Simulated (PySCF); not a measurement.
Gas-phase reaction: 2 GaH3 + 3 Br2 ⇌ 2 GaBr3 + 6 H

Method: PySCF energies plus ideal-gas RRHO corrections (1 bar). † marks an energy on the PBE0/def2-TZVP geometry and frequencies; other levels use their own. 6-31G* has spherical d functions here. Open shells (unrestricted): H (multiplicity 2); the rest are closed-shell singlets. Br, Ga: all electrons, no relativistic terms. GaH3: computed as isolated molecules; such fragments, hydroxides, amides, oligomers or adducts are transient or little studied in the gas.

```
level            ΔH°(298 K), kJ
---------------  --------------
BLYP/def2-TZVP†             [?]
HF/6-31G*                   [?]
PBE/def2-SVP                277
PBE0/def2-QZVP†             282
PBE0/def2-SVP†              231
PBE0/def2-TZVP              [?]
```

Complete the blanks.


- BLYP/def2-TZVP†, ΔH°(298 K), kJ: 397
- HF/6-31G*, ΔH°(298 K), kJ: -48
- PBE0/def2-TZVP, ΔH°(298 K), kJ: 264
